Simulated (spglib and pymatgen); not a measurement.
The cell below is in an arbitrary setting: basis, origin, orientation and order of atoms are not standard.

```yaml
crystal:
  lattice:
    - [3.51163, -6.66115, 4.81659]
    - [10.71498, -1.49735, 6.00841]
    - [-1.50032, -3.89883, 8.73459]
  atoms:
    - { symbol: As, position: [0.02811, 0.18515, 0.88273] }
    - { symbol: As, position: [0.24751, 0.77685, 0.00473] }
    - { symbol: As, position: [0.06791, 0.41515, 0.38263] }
    - { symbol: As, position: [0.78441, 0.70945, 0.12683] }
    - { symbol: As, position: [0.60451, 0.34845, 0.50553] }
    - { symbol: Co, position: [0.23811, 0.00295, 0.12523] }
    - { symbol: Co, position: [0.37501, 0.68505, 0.62393] }
    - { symbol: Co, position: [0.69021, 0.80515, 0.50453] }
    - { symbol: Co, position: [0.15801, 0.32025, 0.00623] }
    - { symbol: Co, position: [0.61291, 0.12345, 0.38453] }
    - { symbol: Co, position: [0.47801, 0.44035, 0.88483] }
    - { symbol: Cu, position: [0.18031, 0.55965, 0.50493] }
    - { symbol: Cu, position: [0.67041, 0.56535, 0.00503] }
    - { symbol: K, position: [0.70341, 0.04875, 0.00473] }
    - { symbol: K, position: [0.14801, 0.07645, 0.50473] }
    - { symbol: O, position: [0.83641, 0.56185, 0.06903] }
    - { symbol: O, position: [0.54241, 0.88765, 0.12903] }
    - { symbol: O, position: [0.38511, 0.05205, 0.63703] }
    - { symbol: O, position: [0.01591, 0.56225, 0.44093] }
    - { symbol: O, position: [0.40021, 0.54765, 0.51973] }
    - { symbol: O, position: [0.45051, 0.57775, 0.99153] }
    - { symbol: O, position: [0.79071, 0.24685, 0.88033] }
    - { symbol: O, position: [0.72781, 0.46935, 0.57473] }
    - { symbol: O, position: [0.87481, 0.88835, 0.23073] }
    - { symbol: O, position: [0.42261, 0.78675, 0.01893] }
    - { symbol: O, position: [0.52611, 0.31225, 0.73133] }
    - { symbol: O, position: [0.12371, 0.65545, 0.93543] }
    - { symbol: O, position: [0.98481, 0.09135, 0.07383] }
    - { symbol: O, position: [0.89331, 0.78245, 0.56653] }
    - { symbol: O, position: [0.96471, 0.33865, 0.94053] }
    - { symbol: O, position: [0.30961, 0.23705, 0.38123] }
    - { symbol: O, position: [0.97721, 0.23705, 0.28023] }
    - { symbol: O, position: [0.46311, 0.07505, 0.87743] }
    - { symbol: O, position: [0.20461, 0.39265, 0.13683] }
    - { symbol: O, position: [0.42941, 0.33865, 0.49123] }
    - { symbol: O, position: [0.06231, 0.87545, 0.63033] }
    - { symbol: O, position: [0.87211, 0.03365, 0.43053] }
    - { symbol: O, position: [0.32651, 0.81215, 0.77883] }
    - { symbol: O, position: [0.64831, 0.73245, 0.37283] }
    - { symbol: V, position: [0.82131, 0.94065, 0.62733] }
```

**Question.** Determine the space group and list the independent atoms.

**Answer.** Triclinic, point group 1, Pearson symbol aP40; the primitive cell holds 40 atoms. Sites, in one of the equivalent choices of origin:

Space group P1 (No. 1); a = 6.935 Å, b = 8.939 Å, c = 8.943 Å, α = 92.41°, β = 106.07°, γ = 106.04°

| atom | site | symmetry | x | y | z |
|---|---|---|---|---|---|
| K | 1a | 1 | 0.2498 | 0.9858 | 0.0140 |
| K | 1a | 1 | 0.7498 | 0.0135 | 0.9863 |
| V | 1a | 1 | 0.3724 | 0.6459 | 0.8782 |
| Co | 1a | 1 | 0.1296 | 0.3775 | 0.0610 |
| Co | 1a | 1 | 0.3690 | 0.9406 | 0.6226 |
| Co | 1a | 1 | 0.8703 | 0.6229 | 0.9405 |
| Co | 1a | 1 | 0.6299 | 0.0598 | 0.3779 |
| Co | 1a | 1 | 0.2496 | 0.2565 | 0.7427 |
| Co | 1a | 1 | 0.7513 | 0.7411 | 0.2578 |
| Cu | 1a | 1 | 0.2500 | 0.5015 | 0.4972 |
| Cu | 1a | 1 | 0.7501 | 0.4974 | 0.5029 |
| As | 1a | 1 | 0.7498 | 0.2857 | 0.7144 |
| As | 1a | 1 | 0.2506 | 0.7151 | 0.2860 |
| As | 1a | 1 | 0.1277 | 0.1223 | 0.3527 |
| As | 1a | 1 | 0.6278 | 0.3526 | 0.1227 |
| As | 1a | 1 | 0.8719 | 0.8773 | 0.6470 |
| O | 1a | 1 | 0.8189 | 0.4066 | 0.0289 |
| O | 1a | 1 | 0.6805 | 0.9712 | 0.5930 |
| O | 1a | 1 | 0.1756 | 0.5929 | 0.9712 |
| O | 1a | 1 | 0.3198 | 0.0285 | 0.4069 |
| O | 1a | 1 | 0.3821 | 0.3308 | 0.9896 |
| O | 1a | 1 | 0.1179 | 0.0102 | 0.6700 |
| O | 1a | 1 | 0.6225 | 0.6722 | 0.0126 |
| O | 1a | 1 | 0.8819 | 0.9907 | 0.3302 |
| O | 1a | 1 | 0.9758 | 0.2505 | 0.8259 |
| O | 1a | 1 | 0.5239 | 0.1741 | 0.7497 |
| O | 1a | 1 | 0.0253 | 0.7511 | 0.1746 |
| O | 1a | 1 | 0.4764 | 0.8263 | 0.2498 |
| O | 1a | 1 | 0.6254 | 0.1745 | 0.1844 |
| O | 1a | 1 | 0.8741 | 0.8157 | 0.8252 |
| O | 1a | 1 | 0.3754 | 0.8247 | 0.8130 |
| O | 1a | 1 | 0.1263 | 0.1845 | 0.1746 |
| O | 1a | 1 | 0.2363 | 0.5159 | 0.2762 |
| O | 1a | 1 | 0.2648 | 0.7242 | 0.4852 |
| O | 1a | 1 | 0.7640 | 0.4849 | 0.7243 |
| O | 1a | 1 | 0.7366 | 0.2764 | 0.5153 |
| O | 1a | 1 | 0.1860 | 0.2757 | 0.4998 |
| O | 1a | 1 | 0.3116 | 0.4989 | 0.7200 |
| O | 1a | 1 | 0.8141 | 0.7239 | 0.4994 |
| O | 1a | 1 | 0.6856 | 0.5005 | 0.2762 |

Coordinates from mp-1223921 of the Materials Project (computed, not measured). (spglib and pymatgen; tolerance 0.01 Å.)
